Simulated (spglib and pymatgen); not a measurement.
```cif
data_Co5Gd
_chemical_formula_sum 'Gd1 Co5'
_space_group_name_H-M_alt 'P6/mmm'
_space_group_IT_number 191
_space_group_name_Hall '-P 6 2'
_cell_length_a 4.99303
_cell_length_b 4.99303
_cell_length_c 3.85716
_cell_angle_alpha 90.000
_cell_angle_beta 90.000
_cell_angle_gamma 120.000
loop_
_atom_site_label
_atom_site_type_symbol
_atom_site_symmetry_multiplicity
_atom_site_Wyckoff_symbol
_atom_site_fract_x
_atom_site_fract_y
_atom_site_fract_z
_atom_site_occupancy
Gd1 Gd 1 a 0.00000 0.00000 0.00000 1
Co1 Co 2 c 0.33333 0.66667 0.00000 1
Co2 Co 3 g 0.50000 0.50000 0.50000 1
```

Q: Decompose the zone-centre vibrations into irreducible representations and say which are IR or Raman active.

A: Point group 6/mmm, 6 atoms in the primitive cell, 18 modes. Γ = B1g + E2g + 3A2u + B1u + B2u + 4E1u + E2u. Acoustic: A2u + E1u. IR active: 2A2u + 3E1u. Raman active: E2g. Silent: B1g + B1u + B2u + E2u. (Labels as in phonopy's character tables, standard setting.)

Structure: Materials Project mp-1077071, relaxed with DFT. (spglib and pymatgen; tolerance 0.01 Å.)
